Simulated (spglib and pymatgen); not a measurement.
Ta₂O₅ in Pmmn

```cif
data_O10Ta4
_chemical_formula_sum 'Ta4 O10'
_space_group_name_H-M_alt 'Pmmn :1'
_space_group_IT_number 59
_space_group_name_Hall 'P 2 2ab -1ab'
_cell_length_a 3.84085
_cell_length_b 13.03732
_cell_length_c 3.87416
_cell_angle_alpha 90.000
_cell_angle_beta 90.000
_cell_angle_gamma 90.000
loop_
_space_group_symop_operation_xyz
  'x, y, z'
  '-x, -y, z'
  'x+1/2, -y+1/2, -z'
  '-x+1/2, y+1/2, -z'
  '-x+1/2, -y+1/2, -z'
  'x+1/2, y+1/2, -z'
  '-x, y, z'
  'x, -y, z'
loop_
_atom_site_label
_atom_site_type_symbol
_atom_site_symmetry_multiplicity
_atom_site_Wyckoff_symbol
_atom_site_fract_x
_atom_site_fract_y
_atom_site_fract_z
_atom_site_occupancy
Ta1 Ta 4 e 0.00000 0.14580 0.02271 1
O1 O 4 e 0.50000 0.18523 0.00206 1
O2 O 4 e 0.00000 0.14893 0.50765 1
O3 O 2 a 0.00000 0.00000 0.00500 1
```

Problem. How many optical modes are there at Γ, of which symmetry, and which show in IR and Raman spectra?

Solution. Point group mmm, 14 atoms in the primitive cell, 42 modes. Γ = 7Ag + 3B1g + 4B2g + 7B3g + 3Au + 7B1u + 7B2u + 4B3u. Acoustic: B1u + B2u + B3u. IR active: 6B1u + 6B2u + 3B3u. Raman active: 7Ag + 3B1g + 4B2g + 7B3g. Silent: 3Au. (Labels as in phonopy's character tables, standard setting.)

Coordinates from mp-1539317 of the Materials Project (computed, not measured). (spglib and pymatgen; tolerance 0.01 Å.)
